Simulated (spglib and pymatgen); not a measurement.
## EuTaO4 in P2/c

```cif
data_Eu2O8Ta2
_chemical_formula_sum 'Eu2 Ta2 O8'
_space_group_name_H-M_alt 'P2/c'
_space_group_IT_number 13
_space_group_name_Hall '-P 2yc'
_cell_length_a 5.20795
_cell_length_b 5.51011
_cell_length_c 5.37174
_cell_angle_alpha 90.000
_cell_angle_beta 96.467
_cell_angle_gamma 90.000
loop_
_atom_site_label
_atom_site_type_symbol
_atom_site_symmetry_multiplicity
_atom_site_Wyckoff_symbol
_atom_site_fract_x
_atom_site_fract_y
_atom_site_fract_z
_atom_site_occupancy
Eu1 Eu 2 f 0.50000 0.23613 0.25000 1
Ta1 Ta 2 e 0.00000 0.69321 0.25000 1
O1 O 4 g 0.22761 0.55992 0.00924 1
O2 O 4 g 0.24282 0.08400 0.89725 1
```

Q: Decompose the zone-centre vibrations into irreducible representations and say which are IR or Raman active.

A: Point group 2/m, 12 atoms in the primitive cell, 36 modes. Γ = 8Ag + 10Bg + 8Au + 10Bu. Acoustic: Au + 2Bu. IR active: 7Au + 8Bu. Raman active: 8Ag + 10Bg. Silent: none. (Labels as in phonopy's character tables, standard setting.)

The structure is the DFT-relaxed one (GGA, GGA+U or r2SCAN) of Materials Project entry mp-5957. Analysis: spglib and pymatgen, 0.01 Å.
